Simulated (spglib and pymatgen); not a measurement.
# CaCuF4: a form to analyse

```cif
data_Ca4Cu4F16
_chemical_formula_sum 'Ca4 Cu4 F16'
_space_group_name_H-M_alt 'I4/mcm'
_space_group_IT_number 140
_space_group_name_Hall '-I 4 2c'
_cell_length_a 5.39286
_cell_length_b 5.39286
_cell_length_c 10.29651
_cell_angle_alpha 90.000
_cell_angle_beta 90.000
_cell_angle_gamma 90.000
loop_
_atom_site_label
_atom_site_type_symbol
_atom_site_symmetry_multiplicity
_atom_site_Wyckoff_symbol
_atom_site_fract_x
_atom_site_fract_y
_atom_site_fract_z
_atom_site_occupancy
Ca1 Ca 4 a 0.00000 0.00000 0.25000 1
Cu1 Cu 4 d 0.00000 0.50000 0.00000 1
F1 F 16 l 0.17880 0.32120 0.12802 1
```

Problem. List the strongest reflections for neutron radiation (λ = 1.5401 Å).

Solution. Simulated powder pattern, neutron, λ = 1.5401 Å (kinematic, ideal powder, no thermal factors, coherent scattering alone; the 30 strongest lines at most, above 1 %, up to 2θ = 90°):

```
2θ (°)  I/Imax (%)    hkl
------  ----------  -----
23.30           15  (110)
29.11           54  (112)
34.81          6.7  (004)
37.61          2.8  (202)
38.29           53  (211)
45.94           44  (213)
47.64           34  (220)
48.86          100  (204)
53.69          5.2  (310)
56.81           36  (312)
58.91           22  (215)
58.95           17  (116)
60.34          1.3  (224)
62.70          1.5  (321)
65.59           28  (314)
68.33          1.5  (323)
69.66          2.3  (400)
72.81           30  (411)
73.50           23  (008)
74.57           23  (330)
75.64           24  (217)
77.22          9.8  (332)
78.11           32  (413)
78.32          3.7  (118)
79.08           18  (316)
79.37           17  (420)
80.30           21  (404)
85.01           22  (334)
88.45           20  (415)
89.69           11  (424)
```

The structure is the DFT-relaxed one (GGA, GGA+U or r2SCAN) of Materials Project entry mp-12266. By spglib and pymatgen, symprec 0.01 Å.
